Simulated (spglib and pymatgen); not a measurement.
Space group I4/mmm (No. 139); a = b = 3.7133 Å, c = 9.9198 Å, α = β = γ = 90.00°

```json
[
 {"atom": "Pr", "site": "2a", "symmetry": "4/mmm", "x": "0.0000", "y": "0.0000", "z": "0.0000"},
 {"atom": "Ni", "site": "4d", "symmetry": "-4m2", "x": "0.0000", "y": "0.5000", "z": "0.2500"},
 {"atom": "B", "site": "4e", "symmetry": "4mm", "x": "0.0000", "y": "0.0000", "z": "0.3492"},
 {"atom": "C", "site": "2b", "symmetry": "4/mmm", "x": "0.0000", "y": "0.0000", "z": "0.5000"}
]
```

### Question
Which reflections appear in the electron diffraction pattern down [112]?

### Answer
one of each Friedel pair, out to 0.88 1/Å (kinematic intensities, thin crystal, no double diffraction; above 0.5 % of the strongest):

```json
[
 {"hkl": "1 -1 0", "g (1/Å)": "0.381", "d (Å)": "2.626", "I (%)": "21"},
 {"hkl": "2 -2 0", "g (1/Å)": "0.762", "d (Å)": "1.313", "I (%)": "100"},
 {"hkl": "3 1 -2", "g (1/Å)": "0.875", "d (Å)": "1.143", "I (%)": "52"},
 {"hkl": "1 3 -2", "g (1/Å)": "0.875", "d (Å)": "1.143", "I (%)": "52"}
]
```

The structure is the DFT-relaxed one (GGA, GGA+U or r2SCAN) of Materials Project entry mp-6140. (spglib and pymatgen; tolerance 0.01 Å.)
